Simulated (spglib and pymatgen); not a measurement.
```
Tb2GaNi2
1.0
   -2.09219     2.65820     4.10545
    2.09219    -2.65820     4.10545
    2.09219     2.65820    -4.10545
Tb Ga Ni
2 1 2
Direct
  0.29861   0.79861   0.50000
  0.70139   0.20139   0.50000
  0.00000   0.00000   0.00000
  0.73349   0.50000   0.23349
  0.26651   0.50000   0.76651
```

### Question
Give the reciprocal lattice vectors (with 2π) and the volume of the Brillouin zone.

### Answer
rows in 1/Å:
```
0.0000  1.1818  0.7652
1.5016  0.0000  0.7652
1.5016  1.1818  0.0000
```

Zone volume 2.716 Å⁻³.

### Question
How many irreducible k-points remain of a Γ-centred 14×14×14 mesh, with time reversal?

### Answer
428 of 2744.

### Question
Give a standard band path and its points in this reciprocal basis.

### Answer
This is not unique; one that fits is the path of Hinuma et al. (seekpath, lattice type oI1): Γ–X, X–F_2, Σ_0–Γ, Γ–Y_0, U_0–X, Γ–R, R–W, W–S, S–Γ, Γ–T, T–W.

```tsv
point	k1	k2	k3
Γ	0.0000	0.0000	0.0000
X	0.5000	0.5000	-0.5000
F_2	0.3149	0.6851	-0.3149
Σ_0	-0.3149	0.3149	0.3149
Y_0	0.3548	-0.3548	0.3548
U_0	0.6452	0.3548	-0.3548
R	0.0000	0.5000	0.0000
W	0.2500	0.2500	0.2500
S	0.5000	0.0000	0.0000
T	0.0000	0.0000	0.5000
```

The structure is the DFT-relaxed one (GGA, GGA+U or r2SCAN) of Materials Project entry mp-1207034. (spglib and pymatgen; tolerance 0.01 Å.)
